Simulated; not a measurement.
PBE against PBE0 for TiCl2(CH3)2, multiplicity 1. Each level is taken at its own relaxed geometries (where no basis is named, def2-TZVP; DFT functionals carry a dispersion term only where D3 is named).

The structure compared is the lowest at PBE0 among those that both levels reach and that pass the checks made (modes over 15 cm⁻¹, clear bonding, no singlet with degenerate open orbitals and, where defined, T1 under 0.022 for singlets or 0.03 for open shells and <S²> within 0.1 of the pure value). Its geometry at PBE0:

```xyz
11

Ti    -0.6280    -0.0745    -0.5302
C     -0.7170     0.1179     1.4956
H     -1.7650     0.1083     1.8114
H     -0.1864    -0.7181     1.9620
H     -0.2549     1.0656     1.7893
C      1.3651    -0.0386    -0.9487
H      1.8568    -0.8727    -0.4383
H      1.5068    -0.1361    -2.0296
H      1.7890     0.9112    -0.6081
Cl    -1.5557     1.6976    -1.4331
Cl    -1.4106    -2.0523    -1.0707
```
Charge 0, spin multiplicity 1.

```json
[
 {"quantity": "Cs saddle (mode on H atoms) above the C2v minimum (kcal/mol)", "PBE": "0.5", "PBE0": "0.6", "PBE − PBE0": "-0.1"},
 {"quantity": "mean Cl–Ti bond (Å)", "PBE": "2.205", "PBE0": "2.195", "PBE − PBE0": "+0.010"},
 {"quantity": "mean C–H bond (Å)", "PBE": "1.102", "PBE0": "1.095", "PBE − PBE0": "+0.007"},
 {"quantity": "mean C–Ti bond (Å)", "PBE": "2.057", "PBE0": "2.037", "PBE − PBE0": "+0.020"},
 {"quantity": "highest mode (cm⁻¹)", "PBE": "3048", "PBE0": "3132", "PBE − PBE0": "-84"},
 {"quantity": "harmonic zero-point energy (kcal/mol)", "PBE": "43.37", "PBE0": "44.80", "PBE − PBE0": "-1.43"}
]
```

Energy differences are electronic, without zero-point terms. The ab initio and DFT runs are restricted. Only some starts were tried; other isomers or loose complexes may lie lower. Modes are matched by rank, not by symmetry. 

PBE0 is itself an approximate functional, so these are differences between two approximations. Differences are taken before rounding.
Like structures have the same bonds, angles within 12° and torsions within 30°; open shells and d-metal species must also agree within 0.045 Å and 12 % in the top mode, and such a diatomic may not be both longer by over 0.015 Å and stiffer by over 3 % at one level, to screen out the grossest mismatches of electronic state.
Bonds are judged by distance (1.2 times the sum of covalent radii, 1.32 for bridging hydrogen, 1.5 where pieces are held stiffly; atoms across a flat four-ring of two O, N, S or halogen bridges, and doubly bridged s-block atoms, are not joined).
